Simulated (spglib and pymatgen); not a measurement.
Space group Amm2 (No. 38); a = 3.6744 Å, b = 3.6740 Å, c = 14.0585 Å, α = 90.00°, β = 90.00°, γ = 90.00°

| atom | site | symmetry | x | y | z |
|---|---|---|---|---|---|
| Ti | 2a | mm2 | 0.0000 | 0.0000 | 0.0986 |
| Ti | 2b | mm2 | 0.5000 | 0.5000 | 0.4010 |
| Al | 2b | mm2 | 0.5000 | 0.5000 | 0.7487 |
| Ge | 2a | mm2 | 0.0000 | 0.0000 | 0.7514 |
| Ge | 2a | mm2 | 0.0000 | 0.0000 | 0.4336 |
| Ge | 2b | mm2 | 0.5000 | 0.5000 | 0.0667 |

Task: Generate every atomic position in the conventional cell.

Result: 12 atoms, in fractional coordinates:

```
atom       x       y       z
----  ------  ------  ------
Ti    0.0000  0.0000  0.0986
Ti    0.0000  0.5000  0.5986
Ti    0.5000  0.0000  0.9010
Ti    0.5000  0.5000  0.4010
Al    0.5000  0.0000  0.2487
Al    0.5000  0.5000  0.7487
Ge    0.0000  0.0000  0.7514
Ge    0.0000  0.5000  0.2514
Ge    0.0000  0.0000  0.4336
Ge    0.0000  0.5000  0.9336
Ge    0.5000  0.0000  0.5667
Ge    0.5000  0.5000  0.0667
```

Structure: Materials Project mp-1217076, relaxed with DFT. Analysis: spglib and pymatgen, 0.01 Å.
